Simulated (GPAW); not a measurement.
## Magnetic state of Fe2 on Ir4 111 from several starts

A self-consistent run ends on one state, which hangs on the start. Several orders of Fe2 on Ir4 111 are started in GPAW and their energies compared.

Program: GPAW 26.7.0. Level of theory: PBE; plane waves with GPAW's PAW setups, scalar-relativistic. Results are calculated unless marked as measured.

### Step 1. The starting structure

The cell holds 6 atoms: 4 Ir and 2 Fe. Cell: a = 2.715 Å, b = 2.715 Å, c = 22.534 Å, α = 90.0°, β = 90.0°, γ = 120.0°. ideal sites on the substrate's mesh, layer spacings from atomic volumes, unrelaxed, 12 A of vacuum. Vacuum lies along c.

As a file:

```
Ir Fe
1.0
     2.71458    0.00000    0.00000
    -1.35729    2.35090    0.00000
     0.00000    0.00000   22.53402
Ir Fe
4 2
Direct
  0.00000 0.00000 0.26626
  0.33333 0.66667 0.36466
  0.66667 0.33333 0.46306
  0.00000 0.00000 0.56146
  0.33333 0.66667 0.65168
  0.66667 0.33333 0.73374
```

### Step 2. Run 1 (ferro ++)

Parallel moments need no larger cell; this start tests for a ferromagnetic state only.

Input file order1.py:

```python
import json
import numpy as np
from ase import Atoms
from ase.parallel import paropen, parprint
from gpaw import GPAW

atoms = Atoms(['Ir', 'Ir', 'Ir', 'Ir', 'Fe', 'Fe'],
    cell=[[2.714583, 0.0, 0.0],
         [-1.357291, 2.350898, 0.0],
         [0.0, 0.0, 22.534015]],
    scaled_positions=[[0.0, 0.0, 0.266264],
         [0.333333, 0.666667, 0.364661],
         [0.666667, 0.333333, 0.463058],
         [0.0, 0.0, 0.561455],
         [0.333333, 0.666667, 0.651681],
         [0.666667, 0.333333, 0.733736]],
    pbc=True,
    magmoms=[0.0, 0.0, 0.0, 0.0, 2.6, 2.6])
atoms.calc = GPAW(mode={'name': 'pw', 'ecut': 450},
    xc='PBE',
    kpts={'size': (18, 18, 1), 'gamma': True},
    occupations={'name': 'fermi-dirac', 'width': 0.05},
    convergence={'density': 1e-05, 'energy': 1e-05},
    maxiter=200,
    mixer={'name': 'pulay', 'beta': 0.03, 'nmaxold': 8, 'weight': 100},
    symmetry={'tolerance': 1e-4},
    txt='order1.txt')
e = atoms.get_potential_energy(force_consistent=True)
res = {'free_energy': e, 'energy_sigma0': atoms.get_potential_energy(), 'fermi_energy': atoms.calc.get_fermi_level()}
res['moments'] = atoms.get_magnetic_moments().tolist()
res['total'] = atoms.get_magnetic_moment()
parprint('site moments (muB):', np.round(res['moments'], 3))
parprint(f"total moment: {res['total']:.3f} muB")
parprint(f'free energy: {e:.6f} eV')
atoms.calc.write('order1.gpw')
with paropen('results.json', 'w') as f:
    json.dump(res, f)
```

The run is started by

```bash
> OMP_NUM_THREADS=1 mpirun -n 4 gpaw python order1.py > order1.log
```

Numbers of over 12 decimals in the logs are rounded to 6 here.

Output:

```text
site moments (muB): [-0.006 -0.019 -0.089  0.058  2.483  2.747]
total moment: 5.275 muB
free energy: -53.443344 eV

--- order1.txt ---
Input parameters:
  mode=PW(ecut=450),
  convergence={'density': 1e-05, 'energy': 1e-05},
  kpts=MonkhorstPack(size=(18, 18, 1), gamma=True),
  maxiter=200,
  mixer=Pulay(name='pulay', nmaxold=8, beta=0.03, weight=100, sigma=0.015, g_ss=None),
  occupations=Occupations(name='fermi-dirac', width=0.05),
  symmetry=Symmetry(tolerance=0.0001),
  xc=XC(name='PBE')

Diagonalizing LCAO Hamiltonian
Converting LCAO to pw mode

           Fe

        Fe

       Ir

           Ir

        Ir

       Ir

Atoms  # Å, Bohr magnetons
|   | symbol |         x |        y |         z |    initial magnetic moments |
|---|--------|-----------|----------|-----------|-----------------------------|
| 0 |     Ir |  0.000000 | 0.000000 |  5.999997 | ( 0.0000,  0.0000,  0.0000) |
| 1 |     Ir | -0.000001 | 1.567266 |  8.217276 | ( 0.0000,  0.0000,  0.0000) |
| 2 |     Ir |  1.357293 | 0.783632 | 10.434556 | ( 0.0000,  0.0000,  0.0000) |
| 3 |     Ir |  0.000000 | 0.000000 | 12.651835 | ( 0.0000,  0.0000,  0.0000) |
| 4 |     Fe | -0.000001 | 1.567266 | 14.684989 | ( 0.0000,  0.0000,  2.6000) |
| 5 |     Fe |  1.357293 | 0.783632 | 16.534018 | ( 0.0000,  0.0000,  2.6000) |

Unit cell  # Å
| periodic |         x |        y |         z |   lengths |     angles |
|----------|-----------|----------|-----------|-----------|------------|
|      yes |  2.714583 | 0.000000 |  0.000000 |  2.714583 |  90.000000 |
|      yes | -1.357291 | 2.350898 |  0.000000 |  2.714583 |  90.000000 |
|      yes |  0.000000 | 0.000000 | 22.534015 | 22.534015 | 119.999989 |

Number of symmetries: 6

BZ-sampling:
  Number of BZ points: 324
  Number of IBZ points: 37

  Monkhorst-Pack size: [18, 18, 1]
  Monkhorst-Pack shift: [0.027778, 0.027778, 0.0]

K-points  # in reciprocal-cell coordinates
|     |                                coordinates |     weight |
|-----|--------------------------------------------|------------|
|   0 | ( -0.00000000,  -0.00000000,   0.00000000) | 0.00308642 |
|   1 | (  0.05555556,  -0.00000000,   0.00000000) | 0.01851852 |
|   2 | (  0.11111111,  -0.05555556,   0.00000000) | 0.01851852 |
|   3 | (  0.11111111,  -0.00000000,   0.00000000) | 0.01851852 |
|   4 | (  0.16666667,  -0.05555556,   0.00000000) | 0.03703704 |
|   5 | (  0.16666667,  -0.00000000,   0.00000000) | 0.01851852 |
|   6 | (  0.22222222,  -0.11111111,   0.00000000) | 0.01851852 |
|   7 | (  0.22222222,  -0.05555556,   0.00000000) | 0.03703704 |
|   8 | (  0.22222222,  -0.00000000,   0.00000000) | 0.01851852 |
|   9 | (  0.27777778,  -0.11111111,   0.00000000) | 0.03703704 |
| ... |                                            |            |
|  36 | (  0.50000000,   0.50000000,   0.00000000) | 0.00925926 |

Plane wave coefficients: 3161
Cutoff: 450.000000 eV

Spin-components: 2 (collinear spins)
Bands:           53
Projectors:      36
Spin-degeneracy: 1
Datatype:        complex128

Parallelization:
  kpt:    4
  domain: 1
  band:   1

Density:
  Valence electrons: 76.0
  Components: 2
  Grid points: [ 14  14 112]
  Charge: 0.0  # |e|

Potential:
  Grid points: [ 14  14 112]

species:
  Ir:
    name:    Iridium
    Z:       77.0
    valence: 15
    core:    62
    charge:  0.0  # [|e|]
    compensation charges:
      type: gauss
      rc: 0.40  # [Å]
      lmax: 2
    cutoffs:
      filter: 2.40  # [Å]
      core: 2.36  # [Å]
    projectors
    | kind |    occ | energy [eV] | rcut [Å] |
    |------|--------|-------------|----------|
    |   6s |  2.000 |      -6.307 |    1.296 |
    |   5p |  6.000 |     -54.741 |    1.328 |
    |   6p |  0.000 |      -1.224 |    1.328 |
    |   5d |  7.000 |      -7.169 |    1.286 |
    |    s |        |      20.905 |    1.296 |
    |    d |        |      20.043 |    1.286 |

    Using partial waves for Ir as LCAO basis

  Fe:
    name:    Iron
    Z:       26.0
    valence: 8
    core:    18
    charge:  0.0  # [|e|]
    compensation charges:
      type: gauss
      rc: 0.33  # [Å]
      lmax: 2
    cutoffs:
      filter: 2.06  # [Å]
      core: 2.67  # [Å]
    projectors
    | kind |    occ | energy [eV] | rcut [Å] |
    |------|--------|-------------|----------|
    |   4s |  2.000 |      -5.291 |    1.164 |
    |   4p |  0.000 |      -1.326 |    1.058 |
    |   3d |  6.000 |      -7.505 |    1.058 |
    |    s |        |      21.920 |    1.164 |
    |    p |        |      25.885 |    1.058 |
    |    d |        |      19.706 |    1.058 |

    Using partial waves for Fe as LCAO basis

Reference energy: -2007178.306542  # eV

eigensolver:
  PPCG
  Converge bands: occupied
  niter=2

density mixing:
  Pulay-Mixer
  Linear mixing parameters: 0.03
  Old densities: 8
  Fourier metric: weight=100, sigma=0.015

occupation numbers:
  Fermi-Dirac:
    width: 0.0500  # eV

poisson solver:
  ecut: 3600.000000  # eV

xc functional:
  name: PBE with 2 nearest neighbor stencil

convergence criteria:
- Maximum integral of absolute [dens]ity change: 1e-05 electrons / valence electron
- Maximum [total energy] change in last 3 cyles: 1e-05 eV / valence electron
- Maximum integral of absolute [eigenst]ate change: 4e-08 eV^2 / valence electron
maximum number of iterations: 200

SCF iterations
|iter     |      energy | eigst |  dens |  magmom |
|---------|-------------|-------|-------|---------|
|iter:   1|       0s |  -64.831083 | +0.25 |       |  +5.2043|
|iter:   2|       6s | -153.364692 | +0.17 | -0.66 |  +5.0770|
|iter:   3|      11s |  -56.185672 | -0.68 | -0.41 |  +5.0424|
|iter:   4|      16s |  -55.385315 | -2.36 | -0.99 |  +5.0451|
|iter:   5|      22s |  -54.644473 | -3.02 | -1.04 |  +5.0594|
|iter:   6|      27s |  -53.734225 | -2.74 | -1.11 |  +5.0914|
|iter:   7|      33s |  -53.346635 | -2.04 | -1.27 |  +5.1138|
|iter:   8|      38s |  -53.224282 | -2.26 | -1.38 |  +5.1424|
|iter:   9|      43s |  -53.226622 | -3.14 | -1.51 |  +5.1350|
|iter:  10|      49s |  -53.222520 | -2.56 | -1.50 |  +5.1577|
[... 30 iterations left out ...]
|iter:  41|     203s |  -53.412848c| -7.81c| -4.33 |  +5.2745|
|iter:  42|     207s |  -53.412847c| -7.57c| -4.37 |  +5.2746|
|iter:  43|     209s |  -53.412846c| -7.85c| -4.50 |  +5.2747|
|iter:  44|     212s |  -53.412846c| -8.27c| -4.60 |  +5.2748|
|iter:  45|     215s |  -53.412845c| -8.36c| -4.62 |  +5.2749|
|iter:  46|     217s |  -53.412845c| -8.59c| -4.64 |  +5.2748|
|iter:  47|     220s |  -53.412845c| -8.77c| -4.67 |  +5.2748|
|iter:  48|     222s |  -53.412843c| -7.94c| -4.71 |  +5.2750|
|iter:  49|     225s |  -53.412842c| -7.91c| -4.88 |  +5.2754|
|iter:  50|     227s |  -53.412842c| -8.40c| -5.00c|  +5.2753|

Converged in 50 steps
Energy contributions relative to reference atoms: (reference = -2007178.306542)

Energy contributions:
  Kinetic:          36.719115
  Coulomb:         -32.519145
  Zero:             -0.659773
  External:          0.000000
  Xc:              -56.922537
  Entropy:          -0.061003
  Spinorbit:         0.000000
  ----------------------------
  Free energy:     -53.443344
  Extrapolated:    -53.412842

dipole moment: (-9.781901, -17.105957, 0.107161)  # |e|*Ang

Total magnetic moment: (0.000000, 0.000000, 5.275325)

Local magnetic moments
|        x |        y |         z |
|----------|----------|-----------|
| 0.000000 | 0.000000 | -0.006437 |  # Ir   0
| 0.000000 | 0.000000 | -0.019224 |  # Ir   1
| 0.000000 | 0.000000 | -0.089174 |  # Ir   2
| 0.000000 | 0.000000 |  0.057905 |  # Ir   3
| 0.000000 | 0.000000 |  2.482588 |  # Fe   4
| 0.000000 | 0.000000 |  2.746599 |  # Fe   5

Fermi level: 5.370
Eigenvalues  # (at kpt = [-0.000, -0.000, 0.000])
| band index |      eig [eV] | occ [0-1] |      eig [eV] | occ [0-1] |
|------------|---------------|-----------|---------------|-----------|
|          0 |       -44.703 |     1.000 |       -44.739 |     1.000 |
|        ... |               |           |               |           |
|         34 |         3.298 |     1.000 |         4.815 |     1.000 |
|         35 |         3.677 |     1.000 |         4.815 |     1.000 |
|         36 |         3.677 |     1.000 |         5.222 |     0.951 |
|         37 |         4.150 |     1.000 |         5.264 |     0.893 |
|         38 |         4.150 |     1.000 |         5.265 |     0.892 |
|         39 |         4.242 |     1.000 |         5.539 |     0.033 |
|         40 |         4.242 |     1.000 |         5.539 |     0.033 |
|         41 |         4.651 |     1.000 |         5.603 |     0.009 |
|         42 |         4.651 |     1.000 |         6.042 |     0.000 |
|         43 |         5.081 |     0.997 |         6.042 |     0.000 |
|         44 |         5.437 |     0.207 |         6.150 |     0.000 |
|         45 |         5.438 |     0.207 |         6.606 |     0.000 |
|         46 |         5.717 |     0.001 |         6.607 |     0.000 |
|         47 |         6.110 |     0.000 |         7.175 |     0.000 |
|         48 |         6.110 |     0.000 |         7.175 |     0.000 |
|        ... |               |           |               |           |
|         52 |        13.802 |     0.000 |        14.054 |     0.000 |

No gap
No difference between direct/indirect transitions
```

Wall time 4 min (4 MPI ranks of Arm Neoverse V1, shared host); peak memory 1.1 GiB.

Spin moment in the augmentation sphere by atom:

```tsv
atom	spin moment in the augmentation sphere (μB)
Ir1	-0.01
Ir2	-0.02
Ir3	-0.09
Ir4	0.06
Fe5	2.48
Fe6	2.75
```

Read from the output:

* magnetization: 5.275 μB
* final state: ferromagnetic

After 50 cycles the largest moment stands at 2.75 μB.

### Step 3. Start 2: antiferro +-

Reversing part of the moments tests the sign of the couplings between them.

order2.py is the script of step 2 with these lines changed:

```diff
@@ -17,3 +17,3 @@
     pbc=True,
-    magmoms=[0.0, 0.0, 0.0, 0.0, 2.6, 2.6])
+    magmoms=[0.0, 0.0, 0.0, 0.0, 2.6, -2.6])
 atoms.calc = GPAW(mode={'name': 'pw', 'ecut': 450},
@@ -26,3 +26,3 @@
     symmetry={'tolerance': 1e-4},
-    txt='order1.txt')
+    txt='order2.txt')
 e = atoms.get_potential_energy(force_consistent=True)
@@ -34,3 +34,3 @@
 parprint(f'free energy: {e:.6f} eV')
-atoms.calc.write('order1.gpw')
+atoms.calc.write('order2.gpw')
 with paropen('results.json', 'w') as f:
```

The run is started by

```bash
> OMP_NUM_THREADS=1 mpirun -n 4 gpaw python order2.py > order2.log
```

Output:

```text
site moments (muB): [ 0.025 -0.007 -0.08   0.109  1.961 -2.502]
total moment: -0.503 muB
free energy: -53.146620 eV

--- order2.txt ---
Input parameters:
  mode=PW(ecut=450),
  convergence={'density': 1e-05, 'energy': 1e-05},
  kpts=MonkhorstPack(size=(18, 18, 1), gamma=True),
  maxiter=200,
  mixer=Pulay(name='pulay', nmaxold=8, beta=0.03, weight=100, sigma=0.015, g_ss=None),
  occupations=Occupations(name='fermi-dirac', width=0.05),
  symmetry=Symmetry(tolerance=0.0001),
  xc=XC(name='PBE')

Diagonalizing LCAO Hamiltonian
Converting LCAO to pw mode

           Fe

        Fe

       Ir

           Ir

        Ir

       Ir

Atoms  # Å, Bohr magnetons
|   | symbol |         x |        y |         z |    initial magnetic moments |
|---|--------|-----------|----------|-----------|-----------------------------|
| 0 |     Ir |  0.000000 | 0.000000 |  5.999997 | ( 0.0000,  0.0000,  0.0000) |
| 1 |     Ir | -0.000001 | 1.567266 |  8.217276 | ( 0.0000,  0.0000,  0.0000) |
| 2 |     Ir |  1.357293 | 0.783632 | 10.434556 | ( 0.0000,  0.0000,  0.0000) |
| 3 |     Ir |  0.000000 | 0.000000 | 12.651835 | ( 0.0000,  0.0000,  0.0000) |
| 4 |     Fe | -0.000001 | 1.567266 | 14.684989 | ( 0.0000,  0.0000,  2.6000) |
| 5 |     Fe |  1.357293 | 0.783632 | 16.534018 | ( 0.0000,  0.0000, -2.6000) |

Unit cell  # Å
| periodic |         x |        y |         z |   lengths |     angles |
|----------|-----------|----------|-----------|-----------|------------|
|      yes |  2.714583 | 0.000000 |  0.000000 |  2.714583 |  90.000000 |
|      yes | -1.357291 | 2.350898 |  0.000000 |  2.714583 |  90.000000 |
|      yes |  0.000000 | 0.000000 | 22.534015 | 22.534015 | 119.999989 |

Number of symmetries: 6

BZ-sampling:
  Number of BZ points: 324
  Number of IBZ points: 37

  Monkhorst-Pack size: [18, 18, 1]
  Monkhorst-Pack shift: [0.027778, 0.027778, 0.0]

Plane wave coefficients: 3161
Cutoff: 450.000000 eV

Spin-components: 2 (collinear spins)
Bands:           50
Projectors:      36
Spin-degeneracy: 1
Datatype:        complex128

Parallelization:
  kpt:    4
  domain: 1
  band:   1

Density:
  Valence electrons: 76.0
  Components: 2
  Grid points: [ 14  14 112]
  Charge: 0.0  # |e|

Potential:
  Grid points: [ 14  14 112]

[... setups left out ...]
Reference energy: -2007178.306542  # eV

eigensolver:
  PPCG
  Converge bands: occupied
  niter=2

density mixing:
  Pulay-Mixer
  Linear mixing parameters: 0.03
  Old densities: 8
  Fourier metric: weight=100, sigma=0.015

occupation numbers:
  Fermi-Dirac:
    width: 0.0500  # eV

poisson solver:
  ecut: 3600.000000  # eV

xc functional:
  name: PBE with 2 nearest neighbor stencil

convergence criteria:
- Maximum integral of absolute [dens]ity change: 1e-05 electrons / valence electron
- Maximum [total energy] change in last 3 cyles: 1e-05 eV / valence electron
- Maximum integral of absolute [eigenst]ate change: 4e-08 eV^2 / valence electron
maximum number of iterations: 200

SCF iterations
|iter     |      energy | eigst |  dens |  magmom |
|---------|-------------|-------|-------|---------|
|iter:   1|       0s |  -64.958665 | +0.26 |       |  -0.0000|
|iter:   2|       5s | -149.997581 | +0.44 | -0.66 |  +0.0077|
|iter:   3|      10s |  -57.838369 | -0.61 | -0.43 |  +0.0198|
|iter:   4|      15s |  -55.459616 | -2.09 | -0.94 |  +0.0149|
|iter:   5|      20s |  -54.907526 | -3.07 | -1.05 |  +0.0121|
|iter:   6|      25s |  -53.968924 | -2.72 | -1.09 |  +0.0068|
|iter:   7|      30s |  -53.307449 | -2.58 | -1.21 |  -0.0037|
|iter:   8|      35s |  -53.458781 | -2.40 | -1.37 |  -0.0157|
|iter:   9|      39s |  -53.022678 | -1.84 | -1.33 |  -0.0357|
|iter:  10|      44s |  -53.020591 | -2.52 | -1.52 |  -0.0440|
[... 42 iterations left out ...]
|iter:  53|     250s |  -53.114627c| -8.02c| -4.61 |  -0.5017|
|iter:  54|     253s |  -53.114626c| -7.87c| -4.68 |  -0.5020|
|iter:  55|     255s |  -53.114626c| -8.66c| -4.70 |  -0.5021|
|iter:  56|     257s |  -53.114625c| -8.56c| -4.73 |  -0.5021|
|iter:  57|     260s |  -53.114626c| -8.43c| -4.76 |  -0.5024|
|iter:  58|     262s |  -53.114626c| -8.77c| -4.79 |  -0.5024|
|iter:  59|     265s |  -53.114626c| -9.00c| -4.82 |  -0.5024|
|iter:  60|     267s |  -53.114627c| -8.78c| -4.86 |  -0.5026|
|iter:  61|     269s |  -53.114629c| -8.18c| -4.91 |  -0.5027|
|iter:  62|     272s |  -53.114630c| -8.64c| -5.20c|  -0.5028|

Converged in 62 steps
Energy contributions relative to reference atoms: (reference = -2007178.306542)

Energy contributions:
  Kinetic:          28.726488
  Coulomb:         -25.976992
  Zero:             -0.649107
  External:          0.000000
  Xc:              -55.183030
  Entropy:          -0.063980
  Spinorbit:         0.000000
  ----------------------------
  Free energy:     -53.146620
  Extrapolated:    -53.114630

dipole moment: (-9.769846, -17.109243, 0.095299)  # |e|*Ang

Total magnetic moment: (0.000000, 0.000000, -0.502835)

Local magnetic moments
|        x |        y |         z |
|----------|----------|-----------|
| 0.000000 | 0.000000 |  0.024859 |  # Ir   0
| 0.000000 | 0.000000 | -0.007287 |  # Ir   1
| 0.000000 | 0.000000 | -0.079929 |  # Ir   2
| 0.000000 | 0.000000 |  0.108566 |  # Ir   3
| 0.000000 | 0.000000 |  1.961454 |  # Fe   4
| 0.000000 | 0.000000 | -2.502150 |  # Fe   5

Fermi level: 5.334
Eigenvalues  # (at kpt = [-0.000, -0.000, 0.000])
| band index |      eig [eV] | occ [0-1] |      eig [eV] | occ [0-1] |
|------------|---------------|-----------|---------------|-----------|
|          0 |       -44.748 |     1.000 |       -44.772 |     1.000 |
|        ... |               |           |               |           |
|         34 |         4.172 |     1.000 |         4.075 |     1.000 |
|         35 |         4.172 |     1.000 |         4.075 |     1.000 |
|         36 |         4.468 |     1.000 |         4.260 |     1.000 |
|         37 |         4.468 |     1.000 |         4.260 |     1.000 |
|         38 |         5.026 |     0.998 |         4.282 |     1.000 |
|         39 |         5.277 |     0.757 |         4.927 |     1.000 |
|         40 |         5.283 |     0.734 |         4.927 |     1.000 |
|         41 |         5.283 |     0.733 |         5.139 |     0.980 |
|         42 |         5.664 |     0.001 |         5.583 |     0.007 |
|         43 |         5.664 |     0.001 |         5.583 |     0.007 |
|         44 |         5.859 |     0.000 |         5.881 |     0.000 |
|         45 |         6.036 |     0.000 |         5.908 |     0.000 |
|         46 |         6.036 |     0.000 |         5.908 |     0.000 |
|         47 |         6.536 |     0.000 |         6.470 |     0.000 |
|         48 |         6.536 |     0.000 |         6.471 |     0.000 |
|         49 |         9.908 |     0.000 |         9.902 |     0.000 |

No gap
No difference between direct/indirect transitions
```

Elapsed: 4.7 min, on 4 MPI ranks; peak memory 1 GiB; 19 min of CPU time.

Spin moment in the augmentation sphere by atom:

```tsv
atom	spin moment in the augmentation sphere (μB)
Ir1	0.02
Ir2	-0.01
Ir3	-0.08
Ir4	0.11
Fe5	1.96
Fe6	-2.50
```

Numbers from this step:

```
magnetization : -0.5028 μB
final state   : ferrimagnetic
```

It lies 148 meV a seeded atom over the first start, and its largest moment is 2.50 μB against 2.75 μB.

### Step 4. Energies of the orders

These are free energies at a smearing of 0.05 eV, so its entropy term is in the differences. They are divided by the number of seeded atoms, so that cells of unlike size compare.

Orders:

```tsv
start	final state	typed order kept	energy over the lowest (meV a seeded atom)	largest site moment (μB)	net moment (μB a primitive cell)	mesh matched	CPU time (s)
ferro ++	ferromagnetic	yes	0	2.747	5.275	yes	954.4
antiferro +-	ferrimagnetic	yes	148.4	2.502	0.5028	yes	1130
```

### Step 5. Outcome

| Item | Value |
| --- | --- |
| lowest state found | ferromagnetic (typed ferro ++) |
| largest site moment | 2.75 μB |
| next state | ferrimagnetic, 148 meV a seeded atom higher |

What this shows: The lowest state found is ferromagnetic, reached from the start ferro ++, with moments up to 2.75 μB. The next state costs 148 meV a seeded atom. Only 2 starts are shown; other collinear patterns, canted and longer-period orders are not.

[Logs and program files are shortened in this print: banners, set-up blocks, solver, clock and traceback lines can be left out without a mark of their own.]

[Logs are printed without paths, hosts, clocks, repeated set-up lines and the standing remarks that a program may print on its own settings, such as how far it seeks lower states.]

[Hosts, paths, dates, database ids (printed as entryN), source tags and the programs' standing remarks are cut or masked in the printed files.]

[Where a cell is said to come from a database of computed structures, the database is the Materials Project.]
